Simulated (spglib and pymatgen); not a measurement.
Space group P-62m (No. 189); a = b = 6.8086 Å, c = 4.0933 Å, α = β = 90.00°, γ = 120.00°

```csv
atom,site,symmetry,x,y,z
Tm,3g,m2m,0.4176,0.4176,0.5000
Mn,3f,m2m,0.0000,0.2232,0.0000
Ge,2c,-6..,0.3333,0.6667,0.0000
Ge,1b,-62m,0.0000,0.0000,0.5000
```

### Question
What layers does a cut along (001) meet, and what is the surface unit cell?

### Answer
Surface mesh 6.809 Å × 6.809 Å, angle 120.0°, area 40.15 Å². The stacking repeats (up to a lateral shift) every 4.093 Å. Layers (atoms within 0.1 Å grouped), per mesh:

```json
[
 {"layer": "1", "height (Å)": "0.00", "atoms": "Ge2 Mn3", "gap to next (Å)": "2.05"},
 {"layer": "2", "height (Å)": "2.05", "atoms": "Ge Tm3", "gap to next (Å)": "2.05"}
]
```

Coordinates from mp-11615 of the Materials Project (computed, not measured). (spglib and pymatgen; tolerance 0.01 Å.)
